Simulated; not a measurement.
Band structure of NaS (P1, 8 atoms in the cell).

```
NaS
1.0
    4.45155     0.00000     0.00000
   -2.22578     3.85515     0.00000
    0.00000     0.00000    10.17580
Na S
4 4
Direct
  0.04314   0.02440   0.01312
  0.94359   0.99935   0.49264
  0.34390   0.66443   0.24341
  0.64378   0.31031   0.75137
  0.35398   0.66370   0.64441
  0.65808   0.30732   0.34415
  0.69321   0.37730   0.15018
  0.32032   0.65319   0.86072
```

Level of theory: PBEsol, PAW files made with PBE (plane waves).

Settings: basis.ecutwfc = 420 eV; kpoints.mp_grid.grid = 4 4 2; hamiltonian.xc = pbesol; hamiltonian.pseudopotentials = {kind: paw} (the program's default PAW files); scf.occupations.method = fermi_dirac; scf.occupations.width = 0.01 eV; kpoints.band_path.npoints = 8.

The starting cell comes from a database of computed structures (which also holds hypothetical and non-ambient phases and stackings), without a prior relaxation at this level. Its atoms were displaced at random from the sites of space group no. 194.

Problem. Predict the gap along the standard path and the places of the band edges.

Solution. The gap along the path is 1.19 eV, direct at Γ to within 0.01 eV.

Levels in eV from the top of the valence band on the path, bands 27 to 34:
```tsv
point	27	28	29	30	31	32	33	34
Γ	-0.46	-0.43	-0.11	0.00	1.19	2.11	2.60	3.35
M	-1.70	-1.17	-0.84	-0.22	2.17	3.21	3.34	4.08
K	-1.59	-1.17	-1.09	-0.58	2.31	3.26	4.57	5.23
A	-0.32	-0.29	-0.24	-0.15	1.51	2.14	2.69	3.62
L	-1.38	-1.14	-0.53	-0.52	1.80	2.83	3.58	4.20
H	-1.17	-1.08	-0.99	-0.78	1.89	2.98	4.76	5.39
```

Keys are those of the program.
